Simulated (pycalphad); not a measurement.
An equivalent pycalphad script:

```python
from pycalphad import Database, equilibrium, calculate, variables as v
import numpy as np
db = Database('COST507.tdb')
comps = ['LI', 'AL', 'VA']
phases = ['AL2LI3', 'AL4LI9', 'ALLI', 'BCC_A2', 'FCC_A1', 'LIQUID']
eq = equilibrium(db, comps, phases, {v.X('AL'): 0.026, v.T: np.arange(600, 299, -10), v.P: 101325, v.N: 1}, output=['HM', 'SM'])
```

Source of the numbers: pycalphad with the COST 507 light-alloy database (1999); pressure 1 atm. These are 1990s assessments: newer ones move some temperatures and phases. Phase fractions are per mole of atoms.

Results at three of the temperatures:

```
T = 540.00 K, P = 101325 Pa, N = 1 mol of atoms
G = -19482 J/mol, H = 9068 J/mol, S = 52.87 J/(mol K)  (SER reference)
chemical potentials (J/mol): Li -18530, Al -55129
phase             fraction      x(Li)      x(Al)
LIQUID              1.0000     0.9740     0.0260
```

```
T = 430.00 K, P = 101325 Pa, N = 1 mol of atoms
G = -14191 J/mol, H = 2316 J/mol, S = 38.39 J/(mol K)  (SER reference)
chemical potentials (J/mol): Li -13186, Al -51827
phase             fraction      x(Li)      x(Al)
BCC_A2              0.9173     0.9994   0.000607
AL4LI9              0.0827     0.6923     0.3077
```

```
T = 370.00 K, P = 101325 Pa, N = 1 mol of atoms
G = -12012 J/mol, H = 645 J/mol, S = 34.21 J/(mol K)  (SER reference)
chemical potentials (J/mol): Li -10979, Al -50709
phase             fraction      x(Li)      x(Al)
BCC_A2              0.9159     0.9999    0.00014
AL4LI9              0.0841     0.6923     0.3077
```

Changes of the phase set, refined by bisection:

```
T (K)     phases above     phases below
-----  ---------------  ---------------
500.6           liquid  AL4LI9 + liquid
447.9  AL4LI9 + liquid     AL4LI9 + bcc
```

Database names, with the compositions (at.%) that they take in these runs: AL4LI9: Li 69 Al 31. BCC_A2 is bcc.
